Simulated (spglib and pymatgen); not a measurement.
GaSeBr₇: one structure

GaSeBr$_{7}$: monoclinic, a = 6.7195 Å, b = 6.5802 Å, c = 14.8982 Å, α = 90.00°, β = 102.64°, γ = 90.00°.

Question: Compute d for (-2 1 1) and (001) and their interplanar angle.

Answer: d(-2 1 1) = 2.992 Å, d(001) = 14.537 Å, angle between normals 89.6°; both lie in the zone [120].

Question: Give the spacings of the planes (133) and (3 -1 0) and the angle between them.

Answer: d(133) = 1.865 Å, d(3 -1 0) = 2.074 Å, angle between normals 85.3°; both lie in the zone [3 9 -10].

Question: Compute d for (-1 0 2) and (0 1 -1) and their interplanar angle.

Answer: d(-1 0 2) = 5.504 Å, d(0 1 -1) = 5.995 Å, angle between normals 103.7°; both lie in the zone [-2 -1 -1].

Coordinates from mp-23376 of the Materials Project (computed, not measured). Analysis: spglib and pymatgen, 0.01 Å.
